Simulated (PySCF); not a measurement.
Gas-phase reaction: SnH₃F + 2 F → SnHF₃ + H₂

Computed with PySCF and rigid-rotor harmonic-oscillator thermochemistry at 1 bar. † marks an energy on the PBE0/def2-TZVP geometry and frequencies. MP2 and CCSD(T) freeze the core. Open shells (unrestricted): F (multiplicity 2); the rest are closed-shell singlets. Spin-orbit splitting is ignored; it lowers the true energy and changes the entropy of F. Sn: scalar-relativistic def2 core potential, no spin-orbit coupling. SnH₃F, SnHF₃: computed as isolated molecules; such fragments, hydroxides, amides, oligomers or adducts are transient or little studied in the gas. MP2 isn't extrapolated to the basis-set limit. CCSD(T) isn't extrapolated to the basis-set limit.

M06-2X/def2-TZVP† gives ΔH°(298 K) = -805 kJ.

Q: What do r2SCAN/def2-TZVP†, CCSD(T)/def2-TZVPP†, MP2/def2-TZVPP† give?

A: r2SCAN/def2-TZVP†: -785 kJ; CCSD(T)/def2-TZVPP†: -756 kJ; MP2/def2-TZVPP†: -819 kJ. For scale, ΔH°(298 K) is -805 kJ at this level, -776 kJ at ωB97M-V/def2-TZVP†, and runs from -922 to -508 kJ over the 18 levels computed.
